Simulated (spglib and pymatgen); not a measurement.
Space group I4/mmm (No. 139); a = b = 4.289 Å, c = 10.115 Å, α = β = γ = 90.00°

```
atom  site  symmetry       x       y       z
----  ----  --------  ------  ------  ------
Eu      2a     4/mmm  0.0000  0.0000  0.0000
Ge      4e       4mm  0.0000  0.0000  0.3628
Ru      4d      -4m2  0.0000  0.5000  0.2500
```

In the conventional cell, repeated periodically, the Ge atom at (0.0000, 0.0000, 0.3628) of the first cell is replaced by Sc; no atom relaxes.

What space group results, and how do the sites split?

Tetragonal, point group 4mm (order 8, from 16), Pearson symbol tP10. Geometry alone; nothing is said of energy. Sites in one of the equivalent settings:

Space group P4mm (No. 99); a = b = 4.289 Å, c = 10.115 Å, α = β = γ = 90.00°

| atom | site | symmetry | x | y | z |
|---|---|---|---|---|---|
| Eu | 1a | 4mm | 0.0000 | 0.0000 | 0.0000 |
| Ge | 1b | 4mm | 0.5000 | 0.5000 | 0.1372 |
| Sc | 1a | 4mm | 0.0000 | 0.0000 | 0.3628 |
| Ru | 2c | 2mm. | 0.0000 | 0.5000 | 0.2500 |
| Eu | 1b | 4mm | 0.5000 | 0.5000 | 0.5000 |
| Ge | 1a | 4mm | 0.0000 | 0.0000 | 0.6372 |
| Ge | 1b | 4mm | 0.5000 | 0.5000 | 0.8628 |
| Ru | 2c | 2mm. | 0.0000 | 0.5000 | 0.7500 |

Coordinates from mp-21417 of the Materials Project (computed, not measured). Worked out with spglib and pymatgen to 0.01 Å.
